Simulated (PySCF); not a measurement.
C4H5ClSi, SMILES C=CC#C[SiH2]Cl.

Geometry optimised at r2SCAN-D4/def2-SVP. The geometry has at least one imaginary mode, so it is a saddle point at that level. This is a generated structure with no PubChem entry under its InChIKey; it may be hypothetical.

Two levels are set side by side: TDDFT-PBE/def2-SVPD (PySCF) and TDDFT-ωB97X/def2-SVPD (PySCF). Vertical, same geometry. The lowest singlet is HOMO−1→LUMO 79 %, HOMO→LUMO+1 21 % with PBE and HOMO−1→LUMO 56 %, HOMO→LUMO+1 31 % with the other functional; states are paired by order. Differences are taken from unrounded values.

| quantity | TDDFT-ωB97X | TDDFT-PBE | TDDFT-PBE minus TDDFT-ωB97X |
|---|---|---|---|
| lowest singlet excitation (eV) | 5.17 | 4.62 | -0.55 |
| lowest triplet excitation (TDA) (eV) | 3.31 | 3.15 | -0.15 |
| first bright state (f over 0.05) (eV) | 5.29 | 4.86 | -0.43 |
| its oscillator strength | 0.25 | 0.22 | -0.02 |

Functionals without exact exchange tend to place singlet excitations lower, as here. Differences between two approximate levels are no errors against the true value.

Rough cost on one machine, each run with all the roots and properties that it gave: TDDFT-ωB97X against TDDFT-PBE about 7 times.
